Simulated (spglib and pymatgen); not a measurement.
**ErZnPt: a form to analyse**

Space group Pnma (No. 62); a = 6.890 Å, b = 4.049 Å, c = 8.125 Å, α = β = γ = 90.00°

```tsv
atom	site	symmetry	x	y	z
Er	4c	.m.	0.0454	0.2500	0.6853
Zn	4c	.m.	0.1343	0.2500	0.0632
Pt	4c	.m.	0.2490	0.2500	0.3774
```

Question: List the spots of the zero-order Laue zone for the beam along [100].

Answer: one of each Friedel pair, out to 0.99 1/Å (kinematic intensities, thin crystal, no double diffraction; above 0.5 % of the strongest):

```
hkl     g (1/Å)  d (Å)  I (%)
------  -------  -----  -----
002       0.246  4.062    3.5
013       0.444  2.251     46
0 1 -3    0.444  2.251     46
004       0.492  2.031     20
020       0.494  2.025    100
022       0.552  1.812    1.0
0 2 -2    0.552  1.812    1.0
024       0.697  1.434     11
0 2 -4    0.697  1.434     11
006       0.738  1.354    0.6
033       0.828  1.208     15
0 3 -3    0.828  1.208     15
017       0.896  1.116     12
0 1 -7    0.896  1.116     12
008       0.985  1.016    0.8
040       0.988  1.012     26
```

The structure is the DFT-relaxed one (GGA, GGA+U or r2SCAN) of Materials Project entry mp-1102795. (spglib and pymatgen; tolerance 0.01 Å.)
